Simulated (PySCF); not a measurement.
Gas-phase reaction: Sn2O2 + 4 H2 ⇌ 2 SnH4 + 2 O

Energies from PySCF, thermal terms from the rigid-rotor harmonic-oscillator model, ideal gas at 1 bar. † marks an energy on the PBE0/def2-TZVP geometry and frequencies; other levels use their own. MP2 freezes the core. Open shells (unrestricted): O (multiplicity 3); the rest are closed-shell singlets. Spin-orbit splitting is ignored; it lowers the true energy and changes the entropy of O. Sn: scalar-relativistic def2 core potential, no spin-orbit coupling. Sn2O2: computed as isolated molecules; such fragments, hydroxides, amides, oligomers or adducts are transient or little studied in the gas. MP2 isn't extrapolated to the basis-set limit.

PBE/def2-SVP gives ΔH°(298 K) = 1059 kJ.

What do HF/def2-TZVP†, MP2/def2-TZVPP†, LDA/def2-TZVP† give?

HF/def2-TZVP†: 505 kJ; MP2/def2-TZVPP†: 1126 kJ; LDA/def2-TZVP†: 1203 kJ. For scale, ΔH°(298 K) is 1059 kJ at this level, 1019 kJ at ωB97M-V/def2-TZVP†, and runs from 505 to 1636 kJ over the 18 levels computed († marks an energy on the PBE0/def2-TZVP geometry).
